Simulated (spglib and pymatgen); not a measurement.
Space group Fd-3m, origin choice 1 (No. 227); a = 7.4373 Å, b = 7.4373 Å, c = 7.4373 Å, α = 90.00°, β = 90.00°, γ = 90.00°

```tsv
atom	site	symmetry	x	y	z
Zr	8a	-43m	0.0000	0.0000	0.0000
Ir	16d	.-3m	0.6250	0.6250	0.6250
```

**Question.** Generate every atomic position in the conventional cell.

**Answer.** 24 atoms, in fractional coordinates:

```csv
atom,x,y,z
Zr,0.0000,0.0000,0.0000
Zr,0.0000,0.5000,0.5000
Zr,0.2500,0.2500,0.2500
Zr,0.2500,0.7500,0.7500
Zr,0.5000,0.0000,0.5000
Zr,0.5000,0.5000,0.0000
Zr,0.7500,0.2500,0.7500
Zr,0.7500,0.7500,0.2500
Ir,0.1250,0.1250,0.6250
Ir,0.1250,0.3750,0.8750
Ir,0.1250,0.6250,0.1250
Ir,0.1250,0.8750,0.3750
Ir,0.3750,0.1250,0.8750
Ir,0.3750,0.3750,0.6250
Ir,0.3750,0.6250,0.3750
Ir,0.3750,0.8750,0.1250
Ir,0.6250,0.1250,0.1250
Ir,0.6250,0.3750,0.3750
Ir,0.6250,0.6250,0.6250
Ir,0.6250,0.8750,0.8750
Ir,0.8750,0.1250,0.3750
Ir,0.8750,0.3750,0.1250
Ir,0.8750,0.6250,0.8750
Ir,0.8750,0.8750,0.6250
```

Structure: Materials Project mp-715, relaxed with DFT. Worked out with spglib and pymatgen to 0.01 Å.
